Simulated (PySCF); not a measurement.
Gas-phase reaction: 4 SnI2 + 3 Cl2 → 2 SnI4 + 2 SnCl3

Method: PySCF energies (xtb for GFN2) plus ideal-gas RRHO corrections (1 bar). † marks an energy on the PBE0/def2-TZVP geometry and frequencies; other levels use their own. Open shells (unrestricted): SnCl3 (multiplicity 2); the rest are closed-shell singlets. GFN2 has no spin-polarisation term. B3LYP is the form with VWN-RPA correlation. I, Sn: scalar-relativistic def2 core potential, no spin-orbit coupling. SnCl3: computed as isolated molecules; such fragments, hydroxides, amides, oligomers or adducts are transient or little studied in the gas. The harmonic model lacks anharmonicity and excited electronic states, which grow with temperature; levels with a mode under 35 cm⁻¹ are left out. Soft modes under 120 cm⁻¹ make the harmonic entropy rough for SnI2, SnI4, SnCl3.

| level | ΔE electronic, kJ | ΔH°(298 K), kJ | ΔS°(298 K), J/K | ΔG°(1200 K), kJ |
|---|---|---|---|---|
| B3LYP/def2-TZVP† | -625 | -614 | -450 | -103 |
| BLYP/def2-TZVP† | -550 | -539 | -450 | -28 |
| GFN2-xTB | -130 | -120 | -407 | 338 |
| M06-2X/def2-TZVP† | -817 | -806 | -450 | -295 |
| PBE0/def2-QZVP† | -720 | -709 | -450 | -198 |
| PBE0/def2-SVP† | -757 | -746 | -450 | -235 |
| PBE0/def2-TZVP | -719 | -708 | -450 | -197 |
| r2SCAN/def2-TZVP† | -774 | -763 | -450 | -252 |
| ωB97X-V/def2-TZVP† | -792 | -781 | -450 | -270 |
ΔH° is lowest at M06-2X/def2-TZVP† and highest at GFN2-xTB. No reference value is set beside these.
